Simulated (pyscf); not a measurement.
Structures and frequencies: ωB97X-D3(BJ)/def2-SVP in PySCF.

Question: Estimate by transition-state theory the rate constant of `[OH2]` + `[NH2][Si]([OH])([OH])[OH]` → `[OH][Si]([OH])([OH])[OH]` + `[NH3]` (singlet surface; H–O, N–Si broken, O–Si, H–N formed) at 600 K, with ωB97M-D3(BJ)/def2-TZVP energies (ideal gas, 1 atm, RRHO with modes under 100 cm⁻¹ raised to 100, one conformer, R ln 2 for chiral ones without a mode under 150 cm⁻¹; no tunnelling).

Answer: The electronic barrier is 15.6 kcal/mol and the thermal terms add +24.0, so ΔG‡ = 39.6 kcal/mol. With k_BT/h = 1.25e+13 s⁻¹ and RT = 1.192 kcal/mol, and a volume of 8.18e-20 cm³ per molecule at 1 atm, k = 4.0e-21 cm³ molecule⁻¹ s⁻¹. Wigner's tunnelling factor for 907i cm⁻¹ would be 1.20. A shift of 1 kcal/mol in the barrier changes k by a factor 2.3. On the reactant side the descent ends in a bound adduct, 10.4 kcal/mol under the separated species and 26.1 kcal/mol under the saddle at ωB97X-D3(BJ)/def2-TZVP. On the product side the descent ends in an adduct with a N–Si contact, 5.6 kcal/mol under the separated species and 32.9 kcal/mol under the saddle at ωB97X-D3(BJ)/def2-TZVP. What is counted as broken (N–Si) persists as a longer contact in the product adduct; parting that adduct is a step of its own. This is the saddle that the search found; another between the same sides may lie lower.
